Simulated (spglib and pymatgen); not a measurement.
# NdInCu in P-62m

Space group P-62m (No. 189); a = 7.579 Å, b = 7.579 Å, c = 4.066 Å, α = 90.00°, β = 90.00°, γ = 120.00°

```csv
atom,site,symmetry,x,y,z
Nd,3g,m2m,0.4140,0.4140,0.5000
In,3f,m2m,0.0000,0.2470,0.0000
Cu,2c,-6..,0.3333,0.6667,0.0000
Cu,1b,-62m,0.0000,0.0000,0.5000
```

Question: Do the factor-group analysis of the Γ-point phonons.

Answer: Point group -6m2, 9 atoms in the primitive cell, 27 modes. Γ = 2A1' + 2A2' + 7E' + A1'' + 4A2'' + 2E''. Acoustic: E' + A2''. IR active: 6E' + 3A2''. Raman active: 2A1' + 6E' + 2E''. Silent: 2A2' + A1''. (Labels as in phonopy's character tables, standard setting.)

The structure is the DFT-relaxed one (GGA, GGA+U or r2SCAN) of Materials Project entry mp-22696. Worked out with spglib and pymatgen to 0.01 Å.
